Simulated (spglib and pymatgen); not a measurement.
**TbSiPt in Pnma**

Space group Pnma (No. 62); a = 7.034 Å, b = 4.291 Å, c = 7.436 Å, α = β = γ = 90.00°

| atom | site | symmetry | x | y | z |
|---|---|---|---|---|---|
| Tb | 4c | .m. | 0.0038 | 0.7500 | 0.2011 |
| Si | 4c | .m. | 0.3142 | 0.2500 | 0.0866 |
| Pt | 4c | .m. | 0.1998 | 0.2500 | 0.4151 |

Question: How many optical modes are there at Γ, of which symmetry, and which show in IR and Raman spectra?

Answer: Point group mmm, 12 atoms in the primitive cell, 36 modes. Γ = 6Ag + 3B1g + 6B2g + 3B3g + 3Au + 6B1u + 3B2u + 6B3u. Acoustic: B1u + B2u + B3u. IR active: 5B1u + 2B2u + 5B3u. Raman active: 6Ag + 3B1g + 6B2g + 3B3g. Silent: 3Au. (Labels as in phonopy's character tables, standard setting.)

Coordinates from mp-7124 of the Materials Project (computed, not measured). By spglib and pymatgen, symprec 0.01 Å.
